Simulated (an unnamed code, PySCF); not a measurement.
Isomers of C3H8O: 1 is CC(C)O, 2 is CCOC; one conformer of each (the lowest of an xTB search), B3LYP-D3(BJ)/def2-TZVP minima.
Isomer 1 (charge 0, multiplicity 1):
```xyz
12

C      1.2334    -0.4265    -0.2172
C     -0.1300     0.1983    -0.4823
C     -1.1931    -0.2877     0.4940
O     -0.0492     1.6268    -0.4855
H      1.1915    -1.5142    -0.3061
H      1.5746    -0.1877     0.7949
H      1.9702    -0.0478    -0.9259
H     -0.4424    -0.0485    -1.5000
H     -1.3203    -1.3704     0.4301
H     -0.9086    -0.0456     1.5228
H     -2.1508     0.1881     0.2820
H      0.2248     1.9153     0.3931
```
Isomer 2 (charge 0, multiplicity 1):
```xyz
12

C     -1.433     0.008     0.325
C     -0.374    -0.688    -0.519
O      0.659     0.176    -0.966
C      1.566     0.564     0.042
H     -2.241    -0.689     0.557
H     -1.028     0.371     1.271
H     -1.854     0.856    -0.218
H     -0.826    -1.090    -1.427
H      0.064    -1.529     0.037
H      1.998    -0.310     0.547
H      2.366     1.121    -0.444
H      1.102     1.208     0.797
```

No zero-point or thermal terms.

Rows in 3-21G, 6-31G* carry no dispersion term and start afresh at each structure (6-31G* with six Cartesian d functions).

The values were computed with the unnamed code (Gaussian basis) for Hartree–Fock, density functionals and correlated methods; PySCF for 3-21G rows, 6-31G* rows. Values without a source in brackets are computed.

Estimate the electronic energy of isomer 2 less that of isomer 1 that B97M-V/def2-TZVPP returns for this input.

0.57 eV

Estimate the electronic energy of isomer 2 less that of isomer 1 that HF/6-31G* returns for this input.

0.35 eV

What electronic energy of isomer 2 less that of isomer 1 does B3LYP/3-21G give?

0.28 eV

The unnamed code is a quantum-chemistry and plane-wave program.
